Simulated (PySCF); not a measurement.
Gas-phase reaction: 3 GaOH = Ga2O + GaH + 2 OH

Method: PySCF energies (xtb for GFN2) plus ideal-gas RRHO corrections (1 bar). † marks an energy on the PBE0/def2-TZVP geometry and frequencies; other levels use their own. CCSD(T) freezes the core. Open shells (unrestricted): OH (multiplicity 2, electronic degeneracy 4); the rest are closed-shell singlets. GFN2 has no spin-polarisation term. Spin-orbit splitting is ignored; it lowers the true energy and changes the entropy of OH. Ga: all electrons, no relativistic terms. GaOH, GaH: computed as isolated molecules; such fragments, hydroxides, amides, oligomers or adducts are transient or little studied in the gas. CCSD(T) isn't extrapolated to the basis-set limit; its ΔH°(298 K) is 583.6 kJ in def2-SVP and 625.6 kJ in def2-TZVPP. The harmonic model lacks anharmonicity and excited electronic states, which grow with temperature; levels with a mode under 35 cm⁻¹ are left out. Soft modes under 120 cm⁻¹ make the harmonic entropy rough for Ga2O. Warning, point group unlike the PBE0 one: GaOH (GFN2-xTB).

ΔH° and ΔS° at 298 K: BLYP/def2-TZVP† 633 kJ, 113 J/K; CCSD(T)/def2-TZVPP† 626 kJ, 113 J/K; GFN2-xTB 1057 kJ, 153 J/K; HF/def2-TZVP† 412 kJ, 113 J/K; M06-2X/def2-TZVP† 653 kJ, 113 J/K.

With the heat capacities included, give log10 K (1 bar) at 800, 1200, 1400, 2000, 2500 K from BLYP/def2-TZVP†, CCSD(T)/def2-TZVPP†, GFN2-xTB, HF/def2-TZVP†, M06-2X/def2-TZVP†.


```json
[
 {"T (K)": "800", "BLYP/def2-TZVP†": "-35.3", "CCSD(T)/def2-TZVPP†": "-34.8", "GFN2-xTB": "-60.8", "HF/def2-TZVP†": "-20.9", "M06-2X/def2-TZVP†": "-36.6"},
 {"T (K)": "1200", "BLYP/def2-TZVP†": "-21.4", "CCSD(T)/def2-TZVPP†": "-21.1", "GFN2-xTB": "-37.8", "HF/def2-TZVP†": "-11.8", "M06-2X/def2-TZVP†": "-22.2"},
 {"T (K)": "1400", "BLYP/def2-TZVP†": "-17.4", "CCSD(T)/def2-TZVPP†": "-17.1", "GFN2-xTB": "-31.2", "HF/def2-TZVP†": "-9.2", "M06-2X/def2-TZVP†": "-18.1"},
 {"T (K)": "2000", "BLYP/def2-TZVP†": "-10.2", "CCSD(T)/def2-TZVPP†": "-10.0", "GFN2-xTB": "-19.4", "HF/def2-TZVP†": "-4.5", "M06-2X/def2-TZVP†": "-10.7"},
 {"T (K)": "2500", "BLYP/def2-TZVP†": "-6.9", "CCSD(T)/def2-TZVPP†": "-6.7", "GFN2-xTB": "-13.9", "HF/def2-TZVP†": "-2.3", "M06-2X/def2-TZVP†": "-7.3"}
]
```
